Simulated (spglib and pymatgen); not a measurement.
**Pr3BBr3 structure problem**

Space group I4₁32 (No. 214); a = b = c = 11.748 Å, α = β = γ = 90.00°

```
atom  site  symmetry       x       y       z
----  ----  --------  ------  ------  ------
Pr     24g       ..2  0.1084  0.3584  0.1250
B       8a       .32  0.1250  0.1250  0.1250
Br     24h       ..2  0.1163  0.1337  0.6250
```

Primitive lattice vectors (Å):
```
-5.8739   5.8739   5.8739
 5.8739  -5.8739   5.8739
 5.8739   5.8739  -5.8739
```

Q: Compute the reciprocal basis b1, b2, b3 (a_i·b_j = 2π δ_ij).

A: rows in 1/Å:
```
0.0000  0.5348  0.5348
0.5348  0.0000  0.5348
0.5348  0.5348  0.0000
```

Zone volume 0.3060 Å⁻³.

Q: Reduce the Γ-centred 3×3×3 Monkhorst–Pack mesh by symmetry and time reversal: how many points are left?

A: 4 of 27.

Coordinates from mp-1209395 of the Materials Project (computed, not measured). Analysis: spglib and pymatgen, 0.01 Å.
